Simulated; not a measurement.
Variants of one calculation on AlP (P6_3mc, 4 atoms in the cell)

```cif
data_Al2P2
_chemical_formula_sum 'Al2 P2'
_space_group_name_H-M_alt 'P 1'
_space_group_IT_number 1
_cell_length_a 3.86348
_cell_length_b 3.86348
_cell_length_c 6.34144
_cell_angle_alpha 90.000
_cell_angle_beta 90.000
_cell_angle_gamma 120.000
loop_
_space_group_symop_operation_xyz
  'x, y, z'
loop_
_atom_site_label
_atom_site_type_symbol
_atom_site_fract_x
_atom_site_fract_y
_atom_site_fract_z
_atom_site_occupancy
Al1 Al 0.33333 0.66667 0.00007 1
Al2 Al 0.66667 0.33333 0.50007 1
P1 P 0.33333 0.66667 0.37493 1
P2 P 0.66667 0.33333 0.87493 1
```

Base run A: HSE06, default PAW files made with PBE, self-consistent single point.

Its settings: basis.ecutwfc = 420 eV; kpoints.mp_grid.grid = 8 8 4; hamiltonian.xc = hse06; hamiltonian.pseudopotentials = {kind: paw} (the program's default PAW files); scf.occupations.method = gaussian; scf.occupations.width = 0.05 eV.

The starting cell comes from a database of computed structures (which also holds hypothetical and non-ambient phases and stackings), without a prior relaxation at this level. The program's pressure includes its estimate of the finite-basis (Pulay) stress.

ΔF is the free energy per atom less that of run A. A dash stands where there is no value to compare (another energy zero or no entropy term, no result, no spin, no clean gap, or a mesh too coarse for one). Absolute energies have different zeros for different potentials, functionals, Hubbard and dispersion terms and are not compared across them.

Runs:
- B: hamiltonian.xc: hse06 → pbesol [PBEsol]
- C: hamiltonian.xc: hse06 → pbe0 [PBE0]
- D: scf.convergence.dr2_threshold: default (1e-07 eV) → 0.0001 eV
- E: scf.mixing.preconditioner: default (the program chose none) → none
- F: scf.mixing.algorithm: default (the program chose MSR1) → broyden
- G: scf.mixing.algorithm: default (the program chose MSR1) → broyden; scf.mixing.beta: default → 0.2

```json
[
 {"run": "A", "ΔF (meV/atom)": "0.00", "pressure (GPa)": "0.15", "largest force (eV/Å)": "0.003", "gap on the mesh (eV)": "2.662"},
 {"run": "B", "ΔF (meV/atom)": "–", "pressure (GPa)": "-0.13", "largest force (eV/Å)": "0.001", "gap on the mesh (eV)": "1.826"},
 {"run": "C", "ΔF (meV/atom)": "–", "pressure (GPa)": "0.03", "largest force (eV/Å)": "0.003", "gap on the mesh (eV)": "3.343"},
 {"run": "D", "ΔF (meV/atom)": "0.00", "pressure (GPa)": "0.15", "largest force (eV/Å)": "0.003", "gap on the mesh (eV)": "2.662"},
 {"run": "E", "ΔF (meV/atom)": "0.00", "pressure (GPa)": "0.15", "largest force (eV/Å)": "0.003", "gap on the mesh (eV)": "2.662"},
 {"run": "F", "ΔF (meV/atom)": "0.00", "pressure (GPa)": "0.15", "largest force (eV/Å)": "0.003", "gap on the mesh (eV)": "2.662"},
 {"run": "G", "ΔF (meV/atom)": "0.00", "pressure (GPa)": "0.15", "largest force (eV/Å)": "0.003", "gap on the mesh (eV)": "2.662"}
]
```

Run B against A: The pressure goes from 0.15 to -0.13 GPa, the largest force moves little (0.003 to 0.001 eV/Å) and the gap on the mesh goes from 2.662 to 1.826 eV.

Run C against A: The pressure goes from 0.15 to 0.03 GPa, the largest force stays at 0.003 eV/Å and the gap on the mesh goes from 2.662 to 3.343 eV.

Keys are those of the program.
